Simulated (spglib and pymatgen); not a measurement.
# TlCrO$_{3}$: one structure

Space group Pnma (No. 62); a = 5.5218 Å, b = 7.8191 Å, c = 5.4168 Å, α = β = γ = 90.00°

```json
[
 {"atom": "Cr", "site": "4b", "symmetry": "-1", "x": "0.0000", "y": "0.0000", "z": "0.5000"},
 {"atom": "Tl", "site": "4c", "symmetry": ".m.", "x": "0.0460", "y": "0.2500", "z": "0.9856"},
 {"atom": "O", "site": "4c", "symmetry": ".m.", "x": "0.4486", "y": "0.2500", "z": "0.1060"},
 {"atom": "O", "site": "8d", "symmetry": "1", "x": "0.1991", "y": "0.5579", "z": "0.1965"}
]
```

**Question.** With the formal charges Tl +3, Cr +3, O -2, give the electrostatic site potentials and the Ewald energy per formula unit.

**Answer.** Ewald energy -166.58 eV per TlCrO3 (-16073 kJ/mol). Potentials: Cr (4b) -35.50 V, Tl (4c) -29.91 V, O (4c) 22.83 V, O (8d) 22.81 V (zero of potential: the cell average). This is the point-charge term alone, without repulsion, polarisation or covalency.

Coordinates from mp-1105306 of the Materials Project (computed, not measured). (spglib and pymatgen; tolerance 0.01 Å.)
